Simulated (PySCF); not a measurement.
Input file for PySCF: R-B3LYP/LANL2DZ on CH3FOPb (SMILES C[O][Pb][F]), a point of a torsion scan.

```python
from pyscf import gto, scf, dft, mp
from pyscf.data.elements import chemcore

mol = gto.M(
    atom='''
    C    -0.92408188   -0.19997585    0.13923162
    O    -0.39029999    1.07375688    0.27976062
    Pb   -0.65428663    3.11623179    0.31557823
    F    -2.71284511    3.46579447   -0.01893319
    H    -0.44663972   -0.70595319   -0.70826091
    H    -2.00534789   -0.17318532   -0.03054708
    H    -0.72340948   -0.78331549    1.04572299
    ''',
    basis='lanl2dz',
    ecp={'Pb': 'lanl2dz'},
    charge=0, spin=0, verbose=3, max_memory=1800)
mf = dft.RKS(mol, xc='b3lyp')
mf.conv_tol = 1e-8
mf.max_cycle = 100
mf.kernel()
if not mf.converged:
    mf = mf.newton().run(mf.mo_coeff, mf.mo_occ)
```

Output:

```
converged SCF energy = -218.516014529412
```

The run converged.

Cost: roughly 5 core-seconds.
